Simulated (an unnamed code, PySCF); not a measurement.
Reaction R1 + 2.5 R2 → P1 + P2 + 2 P3, each structure at its B3LYP-D3(BJ)/def2-TZVP stationary point, reached from a drawn start (curvature not checked).
R1: Cl2MoO2 (SMILES [O]=[Mo](=[O])([Cl])[Cl]), charge 0, multiplicity 1.
P1, HMoO (SMILES [OH][Mo]) (charge 0, multiplicity 6, Z-matrix in Å and degrees):
```
O
H 1 0.9646
Mo 1 1.9303 2 119.71
```
R2: H2 (SMILES [H][H]), charge 0, multiplicity 1.
P2: H2O (SMILES O), charge 0, multiplicity 1.
P3: HCl (SMILES Cl), charge 0, multiplicity 1.

P less R. No zero-point or thermal terms; singlets are restricted closed shells; open shells are unrestricted; no spin–orbit coupling. The spin states of the d-block species are the ones drawn and need not be the lowest.

Frozen-core correlation throughout.

Run with the unnamed code; PySCF for the D3/D4 terms. All values are computed, each at the level named. Elements past Kr take the def2 small-core potentials, without spin–orbit coupling.

**Question.** Predict the reaction energy from CCSD(T)/def2-QZVPP.

**Answer.** 114.3 kcal/mol

**Question.** Estimate the reaction energy that CAM-B3LYP-D4/def2-TZVPP returns for this input.

**Answer.** 112.5 kcal/mol

**Question.** What is the computed reaction energy (HF/def2-QZVPP)?

**Answer.** -11.5 kcal/mol
